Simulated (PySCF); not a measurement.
Gas-phase reaction: SiI₄ + Si₂H₆ ⇌ 2 SiH₃I + SiI₂

Energies from PySCF, thermal terms from the rigid-rotor harmonic-oscillator model, ideal gas at 1 bar. † marks an energy on the PBE0/def2-TZVP geometry and frequencies; other levels use their own. All species are closed-shell singlets. I: scalar-relativistic def2 core potential, no spin-orbit coupling. The harmonic model lacks anharmonicity and excited electronic states, which grow with temperature; levels with a mode under 35 cm⁻¹ are left out. Internal rotation in Si₂H₆ is treated as a harmonic vibration of one conformer, which makes the entropy rough. Soft modes under 120 cm⁻¹ make the harmonic entropy rough for SiI₄, SiI₂.

```json
[
 {"level": "M06-2X/def2-TZVP†", "ΔE electronic, kJ": "106", "ΔH°(298 K), kJ": "103", "ΔS°(298 K), J/K": "175", "ΔG°(1200 K), kJ": "-94"},
 {"level": "PBE0/def2-QZVP†", "ΔE electronic, kJ": "125", "ΔH°(298 K), kJ": "121", "ΔS°(298 K), J/K": "175", "ΔG°(1200 K), kJ": "-75"},
 {"level": "PBE0/def2-TZVP", "ΔE electronic, kJ": "126", "ΔH°(298 K), kJ": "123", "ΔS°(298 K), J/K": "175", "ΔG°(1200 K), kJ": "-73"},
 {"level": "LDA/def2-TZVP†", "ΔE electronic, kJ": "152", "ΔH°(298 K), kJ": "149", "ΔS°(298 K), J/K": "175", "ΔG°(1200 K), kJ": "-47"},
 {"level": "ωB97M-V/def2-TZVP†", "ΔE electronic, kJ": "121", "ΔH°(298 K), kJ": "118", "ΔS°(298 K), J/K": "175", "ΔG°(1200 K), kJ": "-79"},
 {"level": "ωB97X-V/def2-TZVP†", "ΔE electronic, kJ": "144", "ΔH°(298 K), kJ": "141", "ΔS°(298 K), J/K": "175", "ΔG°(1200 K), kJ": "-56"}
]
```
ΔH° is lowest at M06-2X/def2-TZVP† and highest at LDA/def2-TZVP†. No reference value is set beside these.
